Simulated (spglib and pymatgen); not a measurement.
Here is the system:

```yaml
crystal:
  lattice:
    - [7.51550, 0.00000, 0.00000]
    - [-3.75775, 6.50861, 0.00000]
    - [0.00000, 0.00000, 3.68253]
  atoms:
    - { symbol: Lu, position: [0.40200, 0.40200, 0.50000] }
    - { symbol: Lu, position: [0.00000, 0.59800, 0.50000] }
    - { symbol: Lu, position: [0.59800, 0.00000, 0.50000] }
    - { symbol: Sn, position: [0.73313, 0.73313, 0.00000] }
    - { symbol: Sn, position: [0.00000, 0.26687, 0.00000] }
    - { symbol: Sn, position: [0.26687, 0.00000, 0.00000] }
    - { symbol: Rh, position: [0.66667, 0.33333, 0.00000] }
    - { symbol: Rh, position: [0.33333, 0.66667, 0.00000] }
    - { symbol: Rh, position: [0.00000, 0.00000, 0.50000] }
```

Task: Reduce this cell to its standard setting and name the space group.

Result: Hexagonal, point group -6m2, Pearson symbol hP9; the primitive cell holds 9 atoms. Sites, in one of the equivalent choices of origin:

Space group P-62m (No. 189); a = b = 7.516 Å, c = 3.683 Å, α = β = 90.00°, γ = 120.00°

```tsv
atom	site	symmetry	x	y	z
Lu	3g	m2m	0.4020	0.4020	0.5000
Sn	3f	m2m	0.0000	0.2669	0.0000
Rh	2c	-6..	0.3333	0.6667	0.0000
Rh	1b	-62m	0.0000	0.0000	0.5000
```

Coordinates from mp-1079148 of the Materials Project (computed, not measured). (spglib and pymatgen; tolerance 0.01 Å.)
